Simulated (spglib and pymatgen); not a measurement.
**LuI3 in P6₃/mmc**

Space group P6₃/mmc (No. 194); a = 11.125 Å, b = 11.125 Å, c = 3.915 Å, α = 90.00°, β = 90.00°, γ = 120.00°

```
atom  site  symmetry       x       y       z
----  ----  --------  ------  ------  ------
Lu      2d      -6m2  0.6667  0.3333  0.2500
I       6h       mm2  0.2157  0.4313  0.2500
```

**Question.** Describe the stacking of atomic layers parallel to (110) and the surface mesh of an ideal cut.

**Answer.** Surface mesh 3.915 Å × 19.270 Å, angle 90.0°, area 75.45 Å². The stacking repeats (up to a lateral shift) every 5.563 Å. Layers (atoms within 0.1 Å grouped), per mesh:

```
layer  height (Å)   atoms  formal charge  gap to next (Å)
-----  ----------  ------  -------------  ---------------
1            0.00  I2 Lu2             +4             1.96
2            1.96      I2             -2             1.64
3            3.60      I2             -2             1.96
```

With formal charges Lu +3, I -1: the layers are charged, but a repeat unit that starts at layer 3 has no dipole, Tasker type II (non-polar for that cut).

The structure is the DFT-relaxed one (GGA, GGA+U or r2SCAN) of Materials Project entry mp-865521. By spglib and pymatgen, symprec 0.01 Å.
